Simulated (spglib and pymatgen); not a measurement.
Space group Pnnm (No. 58); a = 4.7064 Å, b = 5.4472 Å, c = 2.8457 Å, α = β = γ = 90.00°

```
atom  site  symmetry       x       y       z
----  ----  --------  ------  ------  ------
Cr      2a     ..2/m  0.0000  0.0000  0.0000
B       4g       ..m  0.1633  0.6318  0.0000
B       4g       ..m  0.2252  0.3197  0.0000
```

Q: Expand the sites to the full conventional cell.

A: 10 atoms, in fractional coordinates:

```
atom       x       y       z
----  ------  ------  ------
Cr    0.0000  0.0000  0.0000
Cr    0.5000  0.5000  0.5000
B     0.1633  0.6318  0.0000
B     0.3367  0.1318  0.5000
B     0.6633  0.8682  0.5000
B     0.8367  0.3682  0.0000
B     0.2252  0.3197  0.0000
B     0.2748  0.8197  0.5000
B     0.7252  0.1803  0.5000
B     0.7748  0.6803  0.0000
```

Coordinates from mp-1078278 of the Materials Project (computed, not measured). By spglib and pymatgen, symprec 0.01 Å.
